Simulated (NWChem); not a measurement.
```json
[
 {"": "A", "SMILES": "[F][Ba][Cl]", "formula": "BaClF", "geometry optimised at": "PBE0/def2-SVP"},
 {"": "B", "SMILES": "C=[CH][Ga]([F])[F]", "formula": "C2H3F2Ga", "geometry optimised at": "PBE0/def2-SVP"},
 {"": "C", "SMILES": "[F][Ca][Cl]", "formula": "CaClF", "geometry optimised at": "PBE0/def2-SVP"},
 {"": "D", "SMILES": "F[Te]Cl", "formula": "TeClF", "geometry optimised at": "PBE0/def2-SVP"}
]
```

### Question
Rank by lowest singlet excitation energy, lowest first, as NWChem gives it at PBE/def2-SVPD, TDA; def2 core potentials past Kr. Flexible species stand in one conformer each, which need not be the lowest.

### Answer
D (2.19 eV), A (3.83 eV), C (4.13 eV), B (5.60 eV)
